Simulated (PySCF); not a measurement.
Gas-phase reaction: Ag + Cl ⇌ AgCl

Method: PySCF energies plus ideal-gas RRHO corrections (1 bar). † marks an energy on the PBE0/def2-TZVP geometry and frequencies. CCSD(T) freezes the core. Open shells (unrestricted): Ag (multiplicity 2), Cl (multiplicity 2, electronic degeneracy 6); the rest are closed-shell singlets. Spin-orbit splitting is ignored; it lowers the true energy and changes the entropy of Cl. B3LYP is the form with VWN-RPA correlation. Ag: scalar-relativistic def2 core potential, no spin-orbit coupling. CCSD(T) isn't extrapolated to the basis-set limit; its ΔH°(298 K) is -275.6 kJ in def2-SVP and -292.6 kJ in def2-TZVPP. The harmonic model lacks anharmonicity and excited electronic states, which grow with temperature; levels with a mode under 35 cm⁻¹ are left out.

ΔH° and ΔS° at 298 K: B3LYP/def2-TZVP† -281 kJ, -95 J/K; CCSD(T)/def2-TZVPP† -293 kJ, -95 J/K; PBE/def2-TZVP† -304 kJ, -95 J/K; LDA/def2-TZVP† -359 kJ, -95 J/K; ωB97M-V/def2-TZVP† -322 kJ, -95 J/K.

**Question.** With the heat capacities included, give log10 K (1 bar) at 500, 800, 1400, 1600, 1800 K from B3LYP/def2-TZVP†, CCSD(T)/def2-TZVPP†, PBE/def2-TZVP†, LDA/def2-TZVP†, ωB97M-V/def2-TZVP†.

**Answer.** 
```
T (K)  B3LYP/def2-TZVP†  CCSD(T)/def2-TZVPP†  PBE/def2-TZVP†  LDA/def2-TZVP†  ωB97M-V/def2-TZVP†
-----  ----------------  -------------------  --------------  --------------  ------------------
500                24.3                 25.6            26.8            32.5                28.6
800                13.3                 14.0            14.8            18.4                15.9
1400                5.3                  5.8             6.2             8.2                 6.8
1600                4.0                  4.4             4.8             6.5                 5.3
1800                2.9                  3.3             3.6             5.2                 4.1
```
